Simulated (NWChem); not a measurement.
Isomers of C3H4BFO, each optimised at B3LYP/6-31G* with NWChem, gas phase unless a solvent is named. Flexible species stand in one conformer each, which need not be the lowest. Pople sets run with spherical d functions. Relative energies count from the lowest isomer at each level and are electronic, without zero-point energy, on those geometries.

A: CC#CB(O)F
B: FB1COC1=C
C: O=C1CB(F)C1

Question: Which isomer is lowest, and do the levels agree? Levels: B3LYP/6-31G*; PBE/def2-TZVP; B3LYP/def2-TZVP; PBE0/def2-TZVP; Hartree-Fock/def2-TZVP; PW6B95/def2-TZVP; BLYP/def2-TZVP.

Answer: All put A lowest.
| quantity | A | B | C |
|---|---|---|---|
| relative energy, B3LYP/6-31G* (kcal/mol) | 0.0 | 46.1 | 26.6 |
| relative energy, PBE/def2-TZVP (kcal/mol) | 0.0 | 45.8 | 25.6 |
| relative energy, B3LYP/def2-TZVP (kcal/mol) | 0.0 | 52.2 | 33.0 |
| relative energy, PBE0/def2-TZVP (kcal/mol) | 0.0 | 47.7 | 25.7 |
| relative energy, Hartree-Fock/def2-TZVP (kcal/mol) | 0.0 | 58.7 | 35.9 |
| relative energy, PW6B95/def2-TZVP (kcal/mol) | 0.0 | 50.0 | 29.7 |
| relative energy, BLYP/def2-TZVP (kcal/mol) | 0.0 | 51.2 | 33.6 |
